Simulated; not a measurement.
# How fast states decay through H2BrCl

Wanted: the relaxed cell of H2BrCl, its band edges and its decay constants. It is built by putting Br for part of the Cl in the HCl structure of space group Cmc2_1, with the volume rescaled by atomic radii. The parent structure comes from the Materials Project.

Calculated with an electronic-structure code; r2SCAN DFT, plane waves, PAW files, in the first sound run; inputs show where later runs differ.

Most raw output is cut from this account.

The structure was built from a prototype and need not be the compound's stable phase.

**1. The structure**

Symmetry: Cm, No. 8, monoclinic system. Conventional cell: a = 5.324 Å, b = 6.328 Å, c = 5.446 Å, α = 90.00°, β = 90.00°, γ = 90.00°. Nearest to H lie 1 Br at 1.36 Å. Nearest to H lie 1 Cl at 1.36 Å. Nearest to Br lie 1 H at 1.36 Å. Nearest to Cl lie 1 H at 1.36 Å. It derives from HCl. Br for part of the Cl in the HCl structure of space group Cmc2_1. Farther neighbours and most contacts between anions are not listed.

**2. Relaxing the new crystal**

The substituted atoms don't fit the parent's cell, so cell and atoms relax together. A small smearing keeps the run stable in case the gap closes on the way.

Input file input.yaml:

```yaml
crystal:
  lattice:
    - [3.1640222301, -2.6621281331, 0.0]
    - [3.1640222301, 2.6621281331, 0.0]
    - [0.0, 0.0, 5.4464964547]
  atoms:
    - { symbol: H, position: [0.06192968, 0.93807032, 0.32681648] }
    - { symbol: H, position: [0.93807032, 0.06192968, 0.82681648] }
    - { symbol: Br, position: [0.24201269, 0.75798731, 0.50318352] }
    - { symbol: Cl, position: [0.75798731, 0.24201269, 0.00318352] }
kpoints:
  mp_grid: { grid: [6, 6, 4] }
scf:
  occupations: { method: gaussian, width: 0.03 }
hamiltonian:
  xc: r2scan
output:
  forces: true
  stress: true
relax:
  f_tol: 0.02
  max_steps: 60
  cell: {}
```

Started as:

```bash
$ dft run input.yaml --threads 2 --pin off --max-ram 4096MiB --backend cpu --events-out ev --progress --plain --runs-dir out
```

It took 42 s on 2 threads of Arm Neoverse V2, shared host; peak memory 0.55 GiB.

Step by step:

```csv
step,energy less that of the first step (eV),largest force component (eV/Å),pressure (GPa),volume (Å³)
1,0.0000,1.6653,0.63,91.75
2,-0.0728,0.4406,0.34,90.41
3,-0.1153,0.2802,0.03,89.72
4,-0.1155,0.2767,0.03,89.68
5,-0.1244,0.0535,0.04,86.93
6,-0.1253,0.0354,-0.01,87.73
7,-0.1253,0.0413,-0.03,88.13
8,-0.1255,0.0188,0.01,88.24
9*,-0.1249,0.0191,0.00,88.24
```

Relaxation steps marked * repeat the geometry before them on a plane-wave basis chosen anew for their cell, so energy and pressure can jump there.

The run keeps the 2 symmetry operations that it works with, so distortions that break them were not tested.

| cell as run | before | after | change |
| --- | --- | --- | --- |
| a (Å) | 4.135 | 4.091 | -1.1 % |
| b (Å) | 4.135 | 4.091 | -1.1 % |
| c (Å) | 5.446 | 5.358 | -1.6 % |
| α (°) | 90.00 | 89.75 | -0.3 % |
| β (°) | 90.00 | 90.25 | +0.3 % |
| γ (°) | 80.15 | 79.72 | -0.5 % |
| volume (Å³/atom) | 22.94 | 22.06 | -3.8 % |

The atoms that moved most (Å, as changes of fractional coordinates times the final cell):

```csv
atom,dx,dy,dz,length
Br3,0.000,-0.051,0.035,0.062
H1,0.000,0.032,-0.039,0.050
H2,0.000,0.023,0.016,0.028
Cl4,0.000,-0.003,-0.011,0.012
```

The relaxed structure:

```xyz
4
Lattice="3.1406 -2.6221 -0.0089 3.1406 2.6221 0.0089 0.0000 0.0182 5.3575" Properties=species:S:1:pos:R:3 pbc="T T T"
H     3.1406    2.3350    1.7195
H     3.1406   -2.2595    4.4375
Br    3.1406    1.3111    2.7351
Cl    3.1406   -1.3564    0.0013
```

Numbers from this step:

```yaml
free_energy: -3909.9736 eV
fermi_energy: 1.370 eV
pressure: 0.004067 GPa
```

The largest force component on a free atom ends at 0.019 eV/Å.

**3. The bulk crystal and its band edges**

The energy window and the wavevectors of the next steps follow from the band edges, so these are searched first, off the mesh as well.

Input file input.yaml:

```yaml
crystal:
  lattice:
    - [3.1405658383, -2.6221214514, -0.0088963745]
    - [3.1405658383, 2.6221214514, 0.0088963745]
    - [0.0, 0.0182012547, 5.3575133481]
  atoms:
    - { symbol: H, position: [0.0558585963, 0.9441414037, 0.3194717339] }
    - { symbol: H, position: [0.9337297698, 0.0662702302, 0.8297243068] }
    - { symbol: Br, position: [0.2517680363, 0.7482319637, 0.5096950152] }
    - { symbol: Cl, position: [0.7586435976, 0.2413564024, 0.001108944] }
kpoints:
  mp_grid: { grid: [6, 6, 4] }
  band_path: { path: [VBM, CBM], npoints: 30 }
scf:
  occupations: { method: fixed }
hamiltonian:
  xc: r2scan
output:
  eigenvalues: true
  write_potential: true
  write_density: true
  volumetric_format: npy
  elf: true
```

Wall time 16 s (2 threads); peak memory 0.49 GiB.

This step gave:

* Fermi energy: -1.414 eV
* gap on the k-mesh: 5.567 eV
* gap on path: 5.567 eV, by band count; negative where bands overlap
* direct gap on path: 5.567 eV
* edge places on path: 0, 0 1/A along the path

Levels at VBM (eV): -5.17, -4.20, -1.04, -0.94, -0.44, 0.00, 5.57, 6.92, 7.74.

ELF in the ac plane of the conventional cell at fractional y = 0.000, with atoms of H and Br and Cl within 0.2 Å of it. It is the smooth field of the valence electrons, not physical close to the nuclei.

Ten even steps from '0' (0.00) to '9' (0.98), each cell a mean:
```
51000027985588
72000016887899
61243002677799
24786410134565
47988741000111
68734774000002
67301786200003
78513897200015
99868985100017
99877761001115
68754310146632
12211001478984
20000004787887
41000027884577
```
Columns run along a (5.2 Å), rows up along c (5.4 Å), edges of the conventional cell, whose origin can differ from the input's. Atoms in or near the plane, at fractional coordinates: H at (0.06, 0.32), H at (0.93, 0.83), Br at (0.25, 0.51), Cl at (0.76, 0.00).

Valence density in the ac plane of the conventional cell at fractional y = 0.000, with atoms of H and Br and Cl within 0.2 Å of it. It is the smooth field of the valence electrons, not physical close to the nuclei.

Ten even steps from '0' (0.0 e/Å³) to '9' (1.7 e/Å³), each cell a mean:
```
10000001496894
10000000258997
10000000012356
01111000000011
02454200000000
14655520000000
15513630000000
25635620000000
47765310000001
57422100000001
12100000001100
00000000124421
00000000268962
00000001492583
```
Columns run along a (5.2 Å), rows up along c (5.4 Å), edges of the conventional cell, whose origin can differ from the input's. Atoms in or near the plane, at fractional coordinates: H at (0.06, 0.32), H at (0.93, 0.83), Br at (0.25, 0.51), Cl at (0.76, 0.00).

Electrostatic potential energy in the ac plane of the conventional cell at fractional y = 0.000, with atoms of H and Br and Cl within 0.2 Å of it. With pseudopotentials it is smooth inside the atoms' cores, unlike the true potential.

Ten even steps from '0' (-67 eV) to '9' (6 eV), each cell a mean:
```
99999999842258
89999999975554
89999999998853
99999999999988
99756899999999
97201589999999
96000289999999
86100489999999
65534899999999
34889999999998
88999999999999
99999999987899
99999999853369
99999999731148
```
Columns run along a (5.2 Å; values clipped at the 3rd and 97th percentile), rows up along c (5.4 Å), edges of the conventional cell, whose origin can differ from the input's. Atoms in or near the plane, at fractional coordinates: H at (0.06, 0.32), H at (0.93, 0.83), Br at (0.25, 0.51), Cl at (0.76, 0.00).

The searched edges give 5.57 eV, as on the mesh.

**4. Decaying states in the gap**

This step: r2SCAN DFT, plane waves, PAW files; complex bands by layer matching along the plane's normal.

The same crystal is laid in a cell whose first two vectors span the (100) plane (indices of the standard conventional cell, whose axes can be ordered otherwise than in the bulk input). At fixed energy and wavevector in the plane the solver finds all kz, real and complex. A few wavevectors are listed, (0, 0) and (0.5, 0) in units of the plane's reciprocal vectors; the slowest state needn't be among them.

Input file input.yaml:

```yaml
crystal:
  lattice:
    - [6.281131677, 0.0, 0.0]
    - [0.0, 5.357544266, 0.0]
    - [3.140565838, -0.01780449, 2.622076096]
  atoms:
    - { symbol: H, position: [0.9441414037, 0.3194717339, 0.1117171926] }
    - { symbol: H, position: [0.0662702302, 0.8297243068, 0.8674595396] }
    - { symbol: Br, position: [0.7482319637, 0.5096950152, 0.5035360726] }
    - { symbol: Cl, position: [0.2413564024, 0.001108944, 0.5172871952] }
kpoints:
  mp_grid: { grid: [8, 4, 8] }
scf:
  occupations: { method: fixed }
hamiltonian:
  xc: r2scan
output:
  eigenvalues: true
  transmission:
    leads: [[0, 0]]
    kpoints: [[0.0, 0.0], [0.5, 0.0]]
    e_range: [-1.0, 6.57]
    de: 0.15
```

Elapsed: 74 s, on 2 threads; peak memory 1 GiB; 2.1 min of CPU time.

Numbers from this step:

- level to which the leads are filled: 2.784 eV from the Fermi level
- decay constant at the filling level, zone centre: 0.4431 Å⁻¹
- decay constant at the filling level, slowest listed point: 0.4431 Å⁻¹

K parallel (0, 0); values up to 1.5 1/Å, a degenerate pair printed once or twice; energies at which all values exceed this have no row. Table of Im kz of the slowest decaying states by energy, zero at the highest filled level on the SCF mesh:

| energy (eV) | decay 1 (Å⁻¹) | decay 2 (Å⁻¹) | decay 3 (Å⁻¹) | decay 4 (Å⁻¹) |
| --- | --- | --- | --- | --- |
| -1.00 | 0.105 | 0.231 | 0.303 | 0.545 |
| -0.70 | 0.0392 | 0.133 | 0.287 | 0.358 |
| -0.40 | 0.119 | 0.358 | 0.372 | 0.451 |
| -0.10 | 0.305 | 0.434 | 0.436 | 0.489 |
| 0.05 | 0.163 | 0.345 | 0.461 | 0.461 |
| 0.20 | 0.306 | 0.374 | 0.481 | 0.484 |
| 0.50 | 0.412 | 0.438 | 0.508 | 0.522 |
| 0.80 | 0.435 | 0.512 | 0.526 | 0.551 |
| 1.10 | 0.449 | 0.536 | 0.561 | 0.563 |
| 1.40 | 0.457 | 0.541 | 0.567 | 0.589 |
| 1.70 | 0.461 | 0.542 | 0.570 | 0.600 |
| 2.00 | 0.460 | 0.540 | 0.569 | 0.607 |
| 2.30 | 0.456 | 0.534 | 0.566 | 0.611 |
| 2.60 | 0.448 | 0.526 | 0.560 | 0.611 |
| 2.90 | 0.437 | 0.515 | 0.551 | 0.608 |
| 3.20 | 0.423 | 0.502 | 0.539 | 0.603 |
| 3.50 | 0.406 | 0.485 | 0.524 | 0.594 |
| 3.80 | 0.384 | 0.466 | 0.507 | 0.583 |
| 4.10 | 0.358 | 0.443 | 0.486 | 0.569 |
| 4.40 | 0.327 | 0.416 | 0.462 | 0.553 |
| 4.70 | 0.288 | 0.383 | 0.433 | 0.532 |
| 5.00 | 0.238 | 0.344 | 0.400 | 0.508 |
| 5.30 | 0.167 | 0.294 | 0.361 | 0.479 |
| 5.60 | 0.227 | 0.313 | 0.445 | 0.507 |
| 5.90 | 0.109 | 0.253 | 0.402 | 0.472 |
| 6.20 | 0.165 | 0.348 | 0.435 | 0.477 |
| 6.50 | 0.274 | 0.392 | 0.435 | 0.620 |

K parallel (0.5, 0); values up to 1.5 1/Å, a degenerate pair printed once or twice; energies at which all values exceed this have no row. The Im kz of the slowest decaying states by energy, zero at the highest filled level on the SCF mesh:

```csv
energy (eV),decay 1 (Å⁻¹),decay 2 (Å⁻¹),decay 3 (Å⁻¹),decay 4 (Å⁻¹)
-1.00,0.335,0.484,0.774,1.43
-0.70,0.409,0.662,0.731,1.40
-0.40,0.457,0.672,0.710,1.36
-0.10,0.494,0.544,0.610,0.661
0.05,0.510,0.592,0.675,1.30
0.20,0.525,0.583,0.726,1.28
0.50,0.548,0.579,0.795,1.24
0.80,0.565,0.580,0.843,1.19
1.10,0.573,0.585,0.879,1.15
1.40,0.575,0.591,0.908,1.10
1.70,0.572,0.596,0.931,1.05
2.00,0.568,0.597,0.948,0.999
2.30,0.561,0.595,0.957,0.960
2.60,0.551,0.591,0.919,0.966
2.90,0.540,0.584,0.885,0.967
3.20,0.526,0.574,0.853,0.965
3.50,0.510,0.562,0.823,0.960
3.80,0.492,0.546,0.793,0.952
4.10,0.470,0.528,0.765,0.942
4.40,0.445,0.506,0.736,0.930
4.70,0.416,0.480,0.708,0.916
5.00,0.382,0.449,0.678,0.901
5.30,0.340,0.413,0.648,0.883
5.60,0.288,0.369,0.617,0.864
5.90,0.216,0.315,0.584,0.844
6.20,0.0740,0.244,0.549,0.821
6.50,0.130,0.512,0.797,1.16
```

At the listed wavevectors the last open channel is at -0.10 eV and the next at +5.60 eV on the grid. At +2.75 eV, the grid energy nearest the filling level (the middle of the gap on the SCF mesh), the slowest state at the listed wavevectors decays with κ = 0.443 Å⁻¹, its amplitude falling by e over 2.3 Å. Through 1 nm of this crystal that state's transmission falls by exp(−2 × 0.443 Å⁻¹ × 10 Å) = 1.4e-4.

**5. A check of the settings**

This step: r2SCAN DFT, plane waves, PAW files; complex bands by layer matching along the plane's normal; changed: scf.n_extra_bands = 0, scf.occupations = {"method": "fermi_dirac", "width": 0.3}, scf.max_iter = 100.

This run repeats an earlier one, its twin (the complex run, plane (100)), with four settings changed (scf.occupations.method, scf.occupations.width, scf.n_extra_bands, scf.max_iter; files written aside). The setting was drawn as a possible misstep, on purpose.

input.yaml, as its differences from that of step 4:

```diff
@@ -13,3 +13,5 @@
 scf:
-  occupations: { method: fixed }
+  occupations: { method: fermi_dirac, width: 0.3 }
+  n_extra_bands: 0
+  max_iter: 100
 hamiltonian:
```

Run time: 0.09 s. Hardware: 2 threads; peak memory 0.079 GiB.

The run ended with an error.

The program's message: “Error: inconsistent input (scf.n_extra_bands, scf.occupations.method): n_bands = 8 leaves no empty band above the 8 bands per channel that the deck's 16 electrons occupy, and the occupations search fo …”

The change that led to it: scf.n_extra_bands = 0 and scf.occupations = {"method": "fermi_dirac", "width": 0.3}.

**6. Summary of results**

```yaml
band_gap: 5.57 eV
least_decay_constant_at_mid_gap_normal_to_100: 0.443 Å⁻¹
```

In words: With r2SCAN, the slowest decay at the wavevectors tried is κ = 0.443 Å⁻¹, normal to (100). Through such a film the transmission near mid-gap falls as exp(−2κd), a factor of ten every 2.6 Å. A free electron under a barrier of half the gap would need a mass of 0.27 mₑ to decay at this rate. The compound is made up by substitution; its stability against other phases and against distortions of the cell's symmetry was not tested. r2SCAN still narrows gaps, if less than LDA and GGA do, so real decay constants are likely larger.

[Logs are printed without paths, hosts, clocks, repeated set-up lines and the standing remarks that a program may print on its own settings, such as how far it seeks lower states.]

[Hosts, paths, dates, database ids (printed as entryN), source tags and the programs' standing remarks are cut or masked in the printed files.]

[New means built here by substitution; the compound itself may be known and measured.]
